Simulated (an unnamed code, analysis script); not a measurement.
# From energies to an anisotropy constant: La2Fe2S2O3

How hard a magnet is La2Fe2S2O3 at this level? Work out the anisotropy constant and what follows from it.

Program: the unnamed code. Level of theory: PBEsol, PAW set soft_1 (files made for PBE). Results are calculated unless marked as measured.

## 1. Set-up

It takes space group I4/mmm (No. 139, tetragonal). The conventional cell has a = 4.048 Å, b = 4.048 Å, c = 18.184 Å, α = 90.00°, β = 90.00°, γ = 90.00°. Nearest to La lie 5 O at 2.37 to 3.31 Å and 4 S at 3.27 Å. Nearest to Fe lie 2 O at 2.02 Å and 4 S at 2.66 Å. Nearest to S lie 4 Fe at 2.66 Å and 4 La at 3.27 Å. Nearest to O lie 4 La at 2.37 Å. Nearest to O lie 4 Fe at 2.02 Å. Farther neighbours and most contacts between anions are not listed.

The cell comes from the Materials Project, a database of computed structures, and the real compound, where it exists, may take another one.

The cell of this run holds 9 atoms, 2 of them with a starting moment; values «a cell» refer to the cell of the run in question.

## 2. One of the runs

input.yaml reads:

```yaml
crystal:
  lattice:
    - [-2.023877, 2.023877, 9.092222]
    - [2.023877, -2.023877, 9.092222]
    - [2.023877, 2.023877, -9.092222]
  atoms:
    - { symbol: La, position: [0.181801, 0.181801, 0.0] }
    - { symbol: La, position: [0.818199, 0.818199, 0.0] }
    - { symbol: Fe, position: [0.5, 0.0, 0.5], spin: 3.2, spin_axis: [0.0, 0.0, 1.0] }
    - { symbol: Fe, position: [0.0, 0.5, 0.5], spin: 3.2, spin_axis: [0.0, 0.0, 1.0] }
    - { symbol: S, position: [0.404915, 0.404915, 0.0] }
    - { symbol: S, position: [0.595085, 0.595085, 0.0] }
    - { symbol: O, position: [0.75, 0.25, 0.5] }
    - { symbol: O, position: [0.25, 0.75, 0.5] }
    - { symbol: O, position: [0.0, 0.0, 0.0] }
kpoints:
  mp_grid: { grid: [11, 11, 11] }
hamiltonian:
  xc: pbesol
  pseudopotentials: { kind: paw_fr, paw: { folder: soft_1 }, xc_functional: pbe }
scf:
  occupations: { method: fermi_dirac, width: 0.05 }
  max_iter: 120
  convergence: { dr2_threshold: 1.0e-08 }
  lower_state_search: "off"
basis:
  ecutwfc: 420.0
magnetization:
  noncollinear: true
  spin_orbit: true
output:
  hubbard: { sites: [{ species: Fe, l: d }] }
```

On the command line:

```sh
$ dft run input.yaml --threads 2 --pin off --max-ram 5632MiB --backend cpu --events-out ev --progress --plain --runs-dir out
```

Numbers of over 12 decimals in the logs are rounded to 6 here.

Log:

```text
[...]
Fe3 d_3D: site group D2h (mmm)
  Fe3 d_3D spinor Tr n = 6.4564  λ = 0.102 0.190 0.240 0.399 0.581 0.973 0.988 0.992 0.995 0.996  [xz 1.00 E1/2g(1.00) | yz 1.00 E1/2g(1.00) | x2-y2 0.79 E1/2g(1.00) | xy 0.99 E1/2g(1.00) | z2 0.78 E1/2g(1.00) | 5× xz 0.20 E1/2g(1.00)]
  Tr n, λ and their labels are of the run-group-symmetrised matrices; stabiliser: 16 of 32 elements of G0×{1,Θ} (closed), max defect 2.9e-15 at τ = 4.2e-3
[key lines of the parts left out:]
SCF converged after 22 iterations
Magnetization: |M| = 7.9692 μB,  M = (-0.0000, +0.0000, +7.9692) μB
Free energy (F): -24694.276431 eV
Fermi energy:    10.918082 eV
```

The job ended after 20 min (2 threads of Arm Neoverse V1, shared host; peak memory 3.2 GiB).

## 3. The energies

The runs differ in the direction of the moments alone; energies count from the first direction, for a cell with a net spin moment of 7.97 μB.

| moments | E on 8×8×8 (meV) | E on 11×11×11 (meV) |
| --- | --- | --- |
| [001] | 0.0 | 0 |
| [100] | -0.7617 | -0.7566 |
| [110] | ? | ? |

Wanted: E on 11×11×11 for the direction «[110]».

## 4. The model

With one unique axis the lowest term is E = K₁ sin²θ, θ measured from the first direction, and it does not tell directions within the plane apart. So K₁ = -0.7566 meV a cell, and the second direction in the plane should cost the same, -0.757 meV.

## 5. In the units of magnets

The cell holds 149.0 Å³, and 1 meV/Å³ is 160.2 MJ/m³, so K₁ = -0.757/149.0 × 160.2 = -0.814 MJ/m³. One μB in 1 Å³ gives μ₀M = 11.654 T, so the spin moment makes μ₀M = 7.97/149.0 × 11.654 = 0.623 T.

## 6. What came out

* K₁: -0.757 meV a cell
* predicted: -0.757 meV
* computed: -0.780 meV
* K₁ a volume: -0.814 MJ/m³

In words: The model predicts -0.757 meV, and the run gave -0.780 meV. The difference, -0.024 meV, is the anisotropy within the plane, or noise of the mesh. From the coarser mesh to the finer, E([100]) goes from -0.7617 to -0.7566 meV; over all meshes run it spans -0.76 to -0.76 meV. These are free energies at a smearing of 0.05 eV; extrapolated to zero smearing, E([100]) is -0.679 meV in place of -0.757. All of this holds for the ferromagnetic order; whether the real compound orders so is not tested. Without a U, semilocal functionals delocalise the d or f electrons of such compounds, which shrinks moments, overestimates superexchange, narrows or closes the gap and can change the order. Energies are free energies at a smearing of 0.05 eV, and with partly filled levels differences shift, at times strongly, as the smearing goes to zero. In doubt: the program's search for lower states was switched off, so a lower magnetic state than those reached may exist.

[Logs and program files are shortened in this print: banners, set-up blocks, solver, clock and traceback lines can be left out without a mark of their own.]

[Logs are printed without paths, hosts, clocks, repeated set-up lines and the standing remarks that a program may print on its own settings, such as how far it seeks lower states.]

[Hosts, paths, dates, database ids (printed as entryN), source tags and the programs' standing remarks are cut or masked in the printed files.]
